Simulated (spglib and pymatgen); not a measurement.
Simulated powder pattern, Cu Kα, λ = 1.54184 Å (kinematic, ideal powder, no thermal factors, no anomalous dispersion; the 14 strongest lines at most, above 1 %, up to 2θ = 90°):

```tsv
2θ (°)	I/Imax (%)
26.13	9.5
31.14	68
33.23	16
33.33	100
37.29	37
41.35	24
42.75	9.1
49.27	14
53.83	15
55.27	14
56.88	21
66.03	15
66.22	11
70.31	11
```

Q: Which structure gives this pattern?
A) Pr2InGe2, P4/mbm (No. 127), a = b = 7.6260 Å, c = 4.3673 Å, α = β = γ = 90.00°
B) PrInPt4, F-43m (No. 216), a = b = c = 7.6787 Å, α = β = γ = 90.00°
C) PrFeGe3, I4mm (No. 107), a = b = 4.3056 Å, c = 9.9365 Å, α = β = γ = 90.00°
D) Pr3InN, Pm-3m (No. 221), a = b = c = 5.0788 Å, α = β = γ = 90.00°

A: A, Pr2InGe2, P4/mbm (No. 127), a = b = 7.6260 Å, c = 4.3673 Å, α = β = γ = 90.00°

Other candidates: PrInPt4, DFT-relaxed, Materials Project mp-1077228; Pr3InN, DFT-relaxed, Materials Project mp-20990; PrFeGe3, DFT-relaxed, Materials Project mp-1069147.

The structure is the DFT-relaxed one (GGA, GGA+U or r2SCAN) of Materials Project entry mp-20715. Worked out with spglib and pymatgen to 0.01 Å.
